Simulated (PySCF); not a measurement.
Gas-phase reaction: 2 CHF + C2F6 → 2 CF4 + C2H2 (acetylene)

Computed with PySCF (xtb for GFN2) and rigid-rotor harmonic-oscillator thermochemistry at 1 bar. † marks an energy on the PBE0/def2-TZVP geometry and frequencies; other levels use their own. CCSD(T) freezes the core. 6-31G* has spherical d functions here. All species are closed-shell singlets. B3LYP is the form with VWN-RPA correlation. CHF: computed as isolated molecules; such fragments, hydroxides, amides, oligomers or adducts are transient or little studied in the gas. CCSD(T) isn't extrapolated to the basis-set limit. The harmonic model lacks anharmonicity and excited electronic states, which grow with temperature; levels with a mode under 35 cm⁻¹ are left out. Internal rotation in C2F6 is treated as a harmonic vibration of one conformer, which makes the entropy rough.

ΔH° and ΔS° at 298 K: B3LYP/def2-TZVP† -579 kJ, -55 J/K; BLYP/def2-TZVP† -564 kJ, -55 J/K; CCSD(T)/def2-SVP† -598 kJ, -55 J/K; GFN2-xTB -642 kJ, -60 J/K; HF/6-31G* -551 kJ, -56 J/K; HF/def2-TZVP† -547 kJ, -55 J/K.

Q: With the heat capacities included, give log10 K (1 bar) at 500, 1200, 1400, 1600, 1800 K from B3LYP/def2-TZVP†, BLYP/def2-TZVP†, CCSD(T)/def2-SVP†, GFN2-xTB, HF/6-31G*, HF/def2-TZVP†.

A: 
```csv
T (K),B3LYP/def2-TZVP†,BLYP/def2-TZVP†,CCSD(T)/def2-SVP†,GFN2-xTB,HF/6-31G*,HF/def2-TZVP†
500,57.6,56.1,59.6,63.9,54.6,54.2
1200,22.3,21.7,23.1,24.8,20.9,20.9
1400,18.7,18.1,19.4,20.8,17.5,17.5
1600,16.0,15.5,16.6,17.8,14.9,14.9
1800,13.9,13.5,14.4,15.5,12.9,13.0
```
